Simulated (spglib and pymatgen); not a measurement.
## Sr6In2NF structure problem

The cell below is in an arbitrary setting: basis, origin, orientation and order of atoms are not standard.

```yaml
crystal:
  lattice:
    - [5.32500, 5.32500, 0.00000]
    - [5.32500, 10.65000, 5.32500]
    - [10.65000, 5.32500, 5.32500]
  atoms:
    - { symbol: F, position: [0.16041, 0.24236, 0.38549] }
    - { symbol: In, position: [0.91041, 0.49236, 0.63549] }
    - { symbol: In, position: [0.41041, 0.99236, 0.13549] }
    - { symbol: N, position: [0.66041, 0.74236, 0.88549] }
    - { symbol: Sr, position: [0.41995, 0.50190, 0.12595] }
    - { symbol: Sr, position: [0.41995, 0.98282, 0.64503] }
    - { symbol: Sr, position: [0.90087, 0.98282, 0.64503] }
    - { symbol: Sr, position: [0.90087, 0.50190, 0.12595] }
    - { symbol: Sr, position: [0.93903, 0.98282, 0.12595] }
    - { symbol: Sr, position: [0.38179, 0.50190, 0.64503] }
```

Question: Find the space group, the conventional cell and the occupied Wyckoff positions.

Answer: Cubic, point group m-3m, Pearson symbol cF40; the primitive cell holds 10 atoms. Sites, in one of the equivalent choices of origin:

Space group Fm-3m (No. 225); a = 10.650 Å, b = 10.650 Å, c = 10.650 Å, α = 90.00°, β = 90.00°, γ = 90.00°

```json
[
 {"atom": "Sr", "site": "24e", "symmetry": "4m.m", "x": "0.0000", "y": "0.0000", "z": "0.2405"},
 {"atom": "In", "site": "8c", "symmetry": "-43m", "x": "0.2500", "y": "0.2500", "z": "0.2500"},
 {"atom": "N", "site": "4a", "symmetry": "m-3m", "x": "0.0000", "y": "0.0000", "z": "0.0000"},
 {"atom": "F", "site": "4b", "symmetry": "m-3m", "x": "0.5000", "y": "0.5000", "z": "0.5000"}
]
```

The structure is the DFT-relaxed one (GGA, GGA+U or r2SCAN) of Materials Project entry mp-989402. Worked out with spglib and pymatgen to 0.01 Å.
